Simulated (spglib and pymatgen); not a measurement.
## MnBiAsO$_{5}$: a form to analyse

The cell below is in an arbitrary setting: basis, origin, orientation and order of atoms are not standard.

```
MnBiAsO5
1.0
    3.37081     6.19077     4.03646
    1.98868    -0.12564     6.74699
    0.35016    -9.76647    -5.86342
As Bi Mn O
2 2 2 10
Cartesian
  2.72563   0.56579   6.30187
  2.23421  -1.92955   2.04588
  2.76141  -5.44511   3.13771
  2.54859  -5.68511  -0.65338
  1.09942  -2.56092  -1.40553
  1.87174   1.32280   3.00630
  1.17176  -2.69731   0.90576
  3.78808   1.33356   7.44199
  2.43558  -8.05127  -0.69226
  3.60519  -1.30501   1.18776
  3.08694  -3.50881  -1.41396
  0.60899  -4.85064  -1.52857
  1.34018  -0.75697   2.91062
  2.36217   3.61253   3.12934
  2.87442  -3.07895   3.17659
  3.61966  -0.60679   5.43713
```

**Question.** Reduce this cell to its standard setting and name the space group.

**Answer.** Triclinic, point group -1, Pearson symbol aP16; the primitive cell holds 16 atoms. Sites, in one of the equivalent choices of origin:

Space group P-1 (No. 2); a = 5.474 Å, b = 7.011 Å, c = 7.035 Å, α = 109.34°, β = 96.68°, γ = 108.99°

```
atom  site  symmetry       x       y       z
----  ----  --------  ------  ------  ------
Mn      2i         1  0.3270  0.2168  0.3672
Bi      2i         1  0.0918  0.5281  0.7552
As      2i         1  0.3496  0.1188  0.8224
O       2i         1  0.2647  0.5467  0.5011
O       2i         1  0.4315  0.2919  0.0831
O       2i         1  0.2228  0.2258  0.6634
O       2i         1  0.6329  0.0923  0.7603
O       2i         1  0.9064  0.1258  0.2180
```

Coordinates from mp-554839 of the Materials Project (computed, not measured). Analysis: spglib and pymatgen, 0.01 Å.
